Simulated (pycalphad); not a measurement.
Phase fractions of Ti-0.49Mo (at.%)

Source of the numbers: pycalphad with the COST 507 light-alloy database (1999); pressure 1 atm. These are 1990s assessments: newer ones move some temperatures and phases. Phase fractions are per mole of atoms. Kinetics are ignored, which matters at the lower temperatures.

```csv
T (K),liquid,bcc,hcp
1170,-,1.000,-
1090,-,0.105,0.895
1010,-,0.018,0.982
930,-,0.005,0.995
850,-,0.004,0.996
770,-,0.006,0.994
690,-,0.007,0.993
610,-,0.007,0.993
530,-,0.007,0.993
```
